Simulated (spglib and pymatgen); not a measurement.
Space group P2₁/m (No. 11); a = 11.0774 Å, b = 3.9900 Å, c = 11.3541 Å, α = γ = 90.00°, β = 108.76°

```csv
atom,site,symmetry,x,y,z
Nd,2e,m,0.5484,0.7500,0.1939
Y,2e,m,0.1806,0.7500,0.0021
Y,2e,m,0.0602,0.2500,0.6674
Y,2e,m,0.3387,0.2500,0.4137
S,2e,m,0.0221,0.2500,0.8880
S,2e,m,0.3052,0.7500,0.2511
S,2e,m,0.1048,0.2500,0.4408
S,2e,m,0.5821,0.2500,0.4054
S,2e,m,0.7633,0.2500,0.2271
S,2e,m,0.3834,0.2500,0.0369
```

Question: Which reflections appear in the electron diffraction pattern down [011]?

Answer: one of each Friedel pair, out to 0.59 1/Å (kinematic intensities, thin crystal, no double diffraction; above 0.5 % of the strongest):

```json
[
 {"hkl": "100", "g (1/Å)": "0.095", "d (Å)": "10.489", "I (%)": "4.8"},
 {"hkl": "200", "g (1/Å)": "0.191", "d (Å)": "5.244", "I (%)": "7.7"},
 {"hkl": "0 1 -1", "g (1/Å)": "0.267", "d (Å)": "3.741", "I (%)": "16"},
 {"hkl": "1 1 -1", "g (1/Å)": "0.274", "d (Å)": "3.655", "I (%)": "12"},
 {"hkl": "300", "g (1/Å)": "0.286", "d (Å)": "3.496", "I (%)": "2.9"},
 {"hkl": "1 -1 1", "g (1/Å)": "0.294", "d (Å)": "3.405", "I (%)": "22"},
 {"hkl": "2 -1 1", "g (1/Å)": "0.345", "d (Å)": "2.896", "I (%)": "100"},
 {"hkl": "3 1 -1", "g (1/Å)": "0.369", "d (Å)": "2.710", "I (%)": "3.9"},
 {"hkl": "400", "g (1/Å)": "0.381", "d (Å)": "2.622", "I (%)": "1.1"},
 {"hkl": "3 -1 1", "g (1/Å)": "0.413", "d (Å)": "2.423", "I (%)": "2.3"},
 {"hkl": "500", "g (1/Å)": "0.477", "d (Å)": "2.098", "I (%)": "1.2"},
 {"hkl": "4 -1 1", "g (1/Å)": "0.490", "d (Å)": "2.042", "I (%)": "17"},
 {"hkl": "5 1 -1", "g (1/Å)": "0.520", "d (Å)": "1.924", "I (%)": "1.8"},
 {"hkl": "1 -2 2", "g (1/Å)": "0.554", "d (Å)": "1.807", "I (%)": "5.1"},
 {"hkl": "5 -1 1", "g (1/Å)": "0.572", "d (Å)": "1.748", "I (%)": "14"},
 {"hkl": "2 -2 2", "g (1/Å)": "0.587", "d (Å)": "1.702", "I (%)": "4.6"}
]
```

Structure: Materials Project mp-1188689, relaxed with DFT. (spglib and pymatgen; tolerance 0.01 Å.)
